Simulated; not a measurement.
Band structure of CaPt₅ (P1, 6 atoms in the cell).

```
CaPt5
1.0
    5.35566     0.00000     0.00000
   -2.67783     4.63814     0.00000
    0.00000     0.00000     4.39443
Ca Pt
1 5
Cartesian
 -0.00092   0.00444   0.05294
 -0.06607   3.19805   0.14032
  2.70957   1.56095  -0.22241
  2.69550  -0.00339   2.19369
  1.28570   2.32703   2.28255
 -1.26812   2.18919   2.14456
```

Level of theory: LDA (PW92), PAW files made with PBE (plane waves).

Settings: basis.ecutwfc = 30.9 Ry; kpoints.mp_grid.grid = 4 4 4; hamiltonian.xc = lda; hamiltonian.pseudopotentials = {kind: paw} (the program's default PAW files); scf.occupations.method = gaussian; scf.occupations.width = 0.0073 Ry; kpoints.band_path.npoints = 8.

The starting cell comes from a database of computed structures (which also holds hypothetical and non-ambient phases and stackings), without a prior relaxation at this level. Its atoms were displaced at random from the sites of space group no. 191. Spin-orbit coupling is off. Spin polarisation is off.

Levels in eV from the Fermi level, bands 47 to 54:
```csv
point,47,48,49,50,51,52,53,54
Γ,-0.77,0.47,0.62,0.74,0.88,1.74,2.78,2.92
M,-1.12,-0.96,-0.79,-0.62,0.66,1.14,2.48,3.19
K,-1.34,-0.87,-0.78,-0.58,-0.10,0.60,3.29,3.73
A,-0.49,-0.30,0.42,0.69,0.82,1.17,1.32,1.39
L,-1.05,-0.61,-0.59,-0.42,0.14,0.83,0.97,2.62
H,-1.09,-0.85,-0.56,-0.23,-0.11,0.68,0.90,1.56
```

Bands cross the Fermi level along this path, so the cell is metallic at this level.

Keys are those of the program.
